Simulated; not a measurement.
Output of an unnamed-code run (abridged):

```
WARN the atoms were moved onto the symmetric positions of the space group found under crystal.symmetry.tolerance 1.0e-5 (fractional …
WARN dft: RAYON_NUM_THREADS=1 ignored (pool sized by the plan → 1); use --threads N
Pseudopotentials: kind: paw
Pseudopotential: Sr, paw, valence charge 10
Pseudopotential: Ga, paw, valence charge 13
Pseudopotential: Sn, paw, valence charge 14
Pseudopotential: H, paw, valence charge 1
Crystal: 4 atoms, lattice volume = 89.274 Å³
Basis set: ecut = 420.4159175005146 eV, 1763 PW (Γ), exchange–correlation on 60×60×72 points (8 copies of the dense FFT grid, shifted against one another)
Bands: 23, of which v1, the nominal top of the filled ones, is band 19 counted from 1 (18 counted from 0)
Symmetry: 6 space group operations
Space group: P3m1 (ITA 156), of the structure as read, at distance tolerance 4.5e-5 Å
k-points: 32 of 245 (time reversal used)
PAW frozen core: Sr, regenerated for the run's functional, and the local potential with it
PAW frozen core: Ga, regenerated for the run's functional, and the local potential with it
PAW frozen core: Sn, regenerated for the run's functional, and the local potential with it
Initial density: superposition of atomic densities (neutral atoms: chi_scale 0, normalization atom), corrected by the library's trained network
Initial wavefunctions: pseudopotential atomic-orbital guess
Eigensolver: davidson
Functional: x = pbesol(κ = 0.804, μ = 0.12345679012345678), c = pbesol(β = 0.046)
SCF iter   1: F=—  HF=-13202.794991 eV  |F-HF|=—  |Δ(HF+E_count)|=         —  Δρ=4.13e-3  dr2=1.50e-2  ethr=1.77e-3  ⟨swp⟩=8.0  Hψ=4159  notcnv=0
all-band conjugate gradients solve this SCF's bands
preconditioner: auto → Resta (q_TF=auto, 2.366 Å⁻¹)
SCF iter   2: F=—  HF=-13202.790545 eV  |F-HF|=—  |Δ(HF+E_count)|=   4.45e-3  Δρ=2.02e-3  dr2=4.06e-3  ethr=3.95e-5  ⟨swp⟩=2.7  Hψ=1544  notcnv=0
SCF iter   3: F=—  HF=-13202.789707 eV  |F-HF|=—  |Δ(HF+E_count)|=   8.38e-4  Δρ=4.94e-4  dr2=2.37e-4  ethr=1.07e-5  ⟨swp⟩=2.0  Hψ=1442  notcnv=0
SCF iter   4: F=—  HF=-13202.789595 eV  |F-HF|=—  |Δ(HF+E_count)|=   1.12e-4  Δρ=1.66e-4  dr2=3.42e-5  ethr=6.25e-7  ⟨swp⟩=2.0  Hψ=1312  notcnv=0
SCF iter   5: F=—  HF=-13202.789606 eV  |F-HF|=—  |Δ(HF+E_count)|=   1.11e-5  Δρ=3.68e-5  dr2=2.06e-6  ethr=9.00e-8  ⟨swp⟩=3.0  Hψ=1312  notcnv=0
SCF iter   6: F=—  HF=-13202.789606 eV  |F-HF|=—  |Δ(HF+E_count)|=   3.76e-7  Δρ=3.31e-5  dr2=6.43e-7  ethr=5.42e-9  ⟨swp⟩=2.0  Hψ=1056  notcnv=0
SCF iter   7: F=-13202.789606 eV  HF=-13202.789606 eV  |F-HF|=2.87e-8  |Δ(HF+E_count)|=   6.21e-7  Δρ=7.93e-6  dr2=5.58e-8  ethr=2.63e-10  ⟨swp⟩=3.9  Hψ=3268  notcnv=0
SCF 1 converged in 7 iterations: F = -13202.789606 eV  dr2 = 5.58e-8
SCF converged after 7 iterations
Free energy (F): -13202.789606 eV
Harris-Foulkes:  -13202.789606 eV  (|F-HF|=2.87e-8)
Internal energy: -13202.789605 eV  (E = F + TS)
E sigma→0 (E₀):  -13202.789606 eV
Entropy (-TS):   -0.000000 eV (-0.000 meV/atom)
Fermi energy:    8.571043 eV
--- Per-component energies (eV) ---
  E_band       = -259.965257
  E_kinetic    = 561.415997
  E_local      = -3901.117867  (includes V_loc(G=0)·N_el)
  E_nonlocal   = 598.322655
  E_hartree    = 1808.949938
  E_xc         = -628.076741
  E_vxc        = -328.022010  (∫ρ·V_xc dr)
  E_paw        = -8659.650259  (= ΣΔE_a)
  E_vpaw       = -808.471874  (= ΣTr[D̂ρ^β])
  E_aug_tail   = -0.001257  (compensation charges beyond the density's cutoff)
  E_ewald      = -2983.914237
  E_core_change = 1.282165  (= ΣΔE_core)
  E_smearing   = -0.000000  (= −TS)
  E_closure    = 0.000000  (closes the sum)
  Σ components = -13202.789606   (vs F -13202.789606, Δ=0.00e0)
--- Forces (eV/Å), atoms counted from 1 ---
  atom   1  Sr    -0.00000000    -0.00000000    -0.13448067
  atom   2  Ga     0.00000000    -0.00000000     0.00843596
  atom   3  Sn     0.00000000     0.00000000     0.16110699
  atom   4  H      0.00000000     0.00000000    -0.03502958
  max |Σ_I F_I| component: 3.27e-5 eV/Å
--- Stress (GPa, compression-positive) ---
       -1.948936       0.000000      -0.000000
       -0.000000      -1.948936      -0.000000
       -0.000000      -0.000000      -1.971205
  P = ⅓ Tr σ = -1.9564 GPa (-19.564 kbar)
  The stress holds the Pulay correction. Without it, at fixed plane waves, as pw.x and ABINIT print it: P = -1.9927 GPa
--- Band table (eV; the first three rows and the last of 32) ---
  k-point 0: bands = ["-27.3269", "-12.5889", "-12.5889", "-12.5134", "-12.5134", "-12.5008", "-9.4267", "-9.3014", "-9.3014", "-6.6211", "-6.5612", "-6.5612", "-6.5317", "-6.5317", "-1.4127", "3.5929", "6.4205", "7.8007", "7.8007", "9.1101", [...]
  k-point 1: bands = ["-27.3268", "-12.5887", "-12.5887", "-12.5138", "-12.5138", "-12.5002", "-9.4391", "-9.3006", "-9.3006", "-6.6196", "-6.5616", "-6.5616", "-6.5317", "-6.5317", "-1.2515", "2.9932", "6.9676", "7.9643", "7.9643", "9.2739", [...]
  k-point 2: bands = ["-27.3265", "-12.5885", "-12.5885", "-12.5144", "-12.5144", "-12.4993", "-9.4591", "-9.2991", "-9.2991", "-6.6172", "-6.5622", "-6.5622", "-6.5316", "-6.5316", "-0.9317", "2.1783", "7.8706", "8.3370", "8.3370", "9.0402", [...]
  k-point 31: bands = ["-27.3201", "-12.5880", "-12.5836", "-12.5178", "-12.5145", "-12.4927", "-9.4198", "-9.4084", "-9.3685", "-6.6004", "-6.5736", "-6.5549", "-6.5332", "-6.5255", "0.8211", "1.7187", "4.2961", "5.5005", "6.8244", "10.2567", [...]
```

The structure:

```xyz
4
Lattice="4.4740 0.0000 0.0000 -2.2370 3.8746 0.0000 0.0000 0.0000 5.1500" Properties=species:S:1:pos:R:3 pbc="T T T"
Sr     0.0000     0.0000     5.1921
Ga     2.2370     1.2915     3.0945
Sn     0.0000     2.5830     2.3204
H      2.2370     1.2915     4.8379
```

Write an input that gives this output.

Other spellings and defaults could give the same log, and not every line can be read from it. The input that was run (DFT, PBEsol, plane waves, default PAW files made with PBE):

Input for the unnamed code:
```yaml
# SrGaSnH
crystal:
  lattice:
    - [4.473958, 0.000000, 0.000000]
    - [-2.236979, 3.874561, 0.000000]
    - [0.000000, 0.000000, 5.150023]
  atoms:
    - { symbol: Sr, position_ang: [0.000000, 0.000000, 5.192094] }
    - { symbol: Ga, position_ang: [2.236981, 1.291519, 3.094546] }
    - { symbol: Sn, position_ang: [-0.000002, 2.583042, 2.320394] }
    - { symbol: H, position_ang: [2.236981, 1.291519, 4.837932] }
basis:
  ecutwfc: 30.9 Ry
kpoints:
  mp_grid: { grid: [7, 7, 5] }
hamiltonian:
  xc: pbesol
  pseudopotentials: { kind: paw }
scf:
  occupations: { method: fermi_dirac, width: 0.0015 Ry }
output:
  forces: true
  eigenvalues: true
  stress: true
```

The starting cell comes from a database of computed structures (which also holds hypothetical and non-ambient phases and stackings), without a prior relaxation at this level. Its lattice was rescaled by up to half a per cent. One atom was moved a little off its site on purpose. The unnamed code's pressure includes its estimate of the finite-basis (Pulay) stress.

The unnamed code is a first-principles code.
